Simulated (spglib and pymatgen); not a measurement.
```cif
data_B8Eu8O20
_chemical_formula_sum 'Eu8 B8 O20'
_space_group_name_H-M_alt 'P21/c'
_space_group_IT_number 14
_space_group_name_Hall '-P 2ybc'
_cell_length_a 7.69181
_cell_length_b 5.32039
_cell_length_c 11.84755
_cell_angle_alpha 90.000
_cell_angle_beta 93.504
_cell_angle_gamma 90.000
loop_
_space_group_symop_operation_xyz
  'x, y, z'
  '-x, -y, -z'
  '-x, y+1/2, -z+1/2'
  'x, -y+1/2, z+1/2'
loop_
_atom_site_label
_atom_site_type_symbol
_atom_site_symmetry_multiplicity
_atom_site_Wyckoff_symbol
_atom_site_fract_x
_atom_site_fract_y
_atom_site_fract_z
_atom_site_occupancy
Eu1 Eu 4 e 0.37640 0.41570 0.16100 1
Eu2 Eu 4 e 0.11650 0.96360 0.36670 1
B1 B 4 e 0.15980 0.95690 0.08230 1
B2 B 4 e 0.33990 0.43350 0.40440 1
O1 O 4 e 0.39430 0.21870 0.35450 1
O2 O 4 e 0.64330 0.16100 0.14430 1
O3 O 4 e 0.25250 0.10840 0.00470 1
O4 O 4 e 0.14690 0.70400 0.06940 1
O5 O 4 e 0.09540 0.09710 0.16640 1
```

Q: Do the factor-group analysis of the Γ-point phonons.

A: Point group 2/m, 36 atoms in the primitive cell, 108 modes. Γ = 27Ag + 27Bg + 27Au + 27Bu. Acoustic: Au + 2Bu. IR active: 26Au + 25Bu. Raman active: 27Ag + 27Bg. Silent: none. (Labels as in phonopy's character tables, standard setting.)

Structure: Materials Project mp-1212596, relaxed with DFT. By spglib and pymatgen, symprec 0.01 Å.
